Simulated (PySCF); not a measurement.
Gas-phase reaction: TaCl5 + H + N ⇌ TaCl3NH + Cl2

Method: PySCF energies (xtb for GFN2) plus ideal-gas RRHO corrections (1 bar). † marks an energy on the PBE0/def2-TZVP geometry and frequencies; other levels use their own. Open shells (unrestricted): H (multiplicity 2), N (multiplicity 4); the rest are closed-shell singlets. GFN2 has no spin-polarisation term. B3LYP is the form with VWN-RPA correlation. Ta: scalar-relativistic def2 core potential, no spin-orbit coupling. TaCl3NH: computed as isolated molecules; such fragments, hydroxides, amides, oligomers or adducts are transient or little studied in the gas. The harmonic model lacks anharmonicity and excited electronic states, which grow with temperature; levels with a mode under 35 cm⁻¹ are left out. Soft modes under 120 cm⁻¹ make the harmonic entropy rough for TaCl5, TaCl3NH.

ΔH° and ΔS° at 298 K: B3LYP/def2-TZVP† -437 kJ, -84 J/K; GFN2-xTB -725 kJ, -89 J/K; HF/def2-TZVP† -112 kJ, -84 J/K; M06-2X/def2-TZVP† -419 kJ, -84 J/K.

Problem. With the heat capacities included, give log10 K (1 bar) at 500, 600, 800, 1600, 1800 K from B3LYP/def2-TZVP†, GFN2-xTB, HF/def2-TZVP†, M06-2X/def2-TZVP†.

Solution. 
```tsv
T (K)	B3LYP/def2-TZVP†	GFN2-xTB	HF/def2-TZVP†	M06-2X/def2-TZVP†
500	41.1	71.0	7.1	39.3
600	33.4	58.3	5.1	31.9
800	23.8	42.3	2.5	22.6
1600	9.0	18.2	-1.6	8.4
1800	7.4	15.4	-2.1	6.8
```
